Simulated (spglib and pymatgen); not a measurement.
**Tb$_{5}$BiAu$_{2}$: a form to analyse**

```
Tb5BiAu2
1.0
   -4.10104     4.10104     6.59466
    4.10104    -4.10104     6.59466
    4.10104     4.10104    -6.59466
Tb Bi Au
10 2 4
Direct
  0.50000   0.50000   0.00000
  0.00000   0.00000   0.00000
  0.51539   0.01539   0.81136
  0.48461   0.98461   0.18864
  0.01539   0.20403   0.50000
  0.98461   0.79597   0.50000
  0.20403   0.70403   0.18864
  0.79597   0.29597   0.81136
  0.70403   0.51539   0.50000
  0.29597   0.48461   0.50000
  0.25000   0.25000   0.00000
  0.75000   0.75000   0.00000
  0.13725   0.63725   0.77450
  0.86275   0.36275   0.22550
  0.63725   0.86275   0.50000
  0.36275   0.13725   0.50000
```

Question: Find the space group, the conventional cell and the occupied Wyckoff positions.

Answer: Tetragonal, point group 4/mmm, Pearson symbol tI32; the primitive cell holds 16 atoms. Sites, in one of the equivalent choices of origin:

Space group I4/mcm (No. 140); a = b = 8.202 Å, c = 13.189 Å, α = β = γ = 90.00°

```csv
atom,site,symmetry,x,y,z
Tb,4c,4/m..,0.0000,0.0000,0.0000
Tb,16l,..m,0.3443,0.1557,0.1403
Bi,4a,422,0.0000,0.0000,0.2500
Au,8h,m.2m,0.1372,0.3628,0.0000
```

Coordinates from mp-1179009 of the Materials Project (computed, not measured). By spglib and pymatgen, symprec 0.01 Å.
